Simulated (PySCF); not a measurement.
Precursor series Sc N(CH3)2-Br. Isolated molecules, 0 K electronic values unless said otherwise. One relaxed conformer stands for each flexible species; it need not be the lowest.

Quantity: redistribution energy (mixed species minus the weighted end members), in kcal/mol.

Case: 1 of 3 N(CH3)2 replaced by Br: [Sc(N(CH3)2)2(Br)]. The other species in the difference include [Sc(N(CH3)2)3] (neutral, multiplicity 1). Geometry of [Sc(N(CH3)2)2(Br)] (neutral, multiplicity 1, Å):

```xyz
20

Sc     0.0816     0.1546     0.3025
N     -1.3609     1.4257    -0.1575
C     -1.3598     2.5738    -1.0337
C     -2.6467     1.1964     0.4773
H     -2.1021     2.4750    -1.8649
H     -1.6145     3.5198    -0.4938
H     -0.3628     2.7218    -1.5002
H     -2.9718     2.0642     1.1034
H     -3.4610     1.0150    -0.2677
H     -2.6045     0.3063     1.1440
N      1.8640     0.3510    -0.5297
C      2.3499     1.3000    -1.5040
C      2.8747    -0.6058    -0.1151
H      3.2081     1.9045    -1.1174
H      2.7102     0.8017    -2.4385
H      1.5529     2.0143    -1.8007
H      3.2621    -1.2119    -0.9715
H      3.7607    -0.1101     0.3542
H      2.4604    -1.3186     0.6324
Br    -0.3500    -1.7068     1.9429
```

Problem. Give the redistribution energy (mixed species minus the weighted end members) at the level TPSSh-D3(BJ)/def2-TZVP // PBE-D3(BJ)/def2-SVP (PySCF).

Solution. -7.04 kcal/mol.
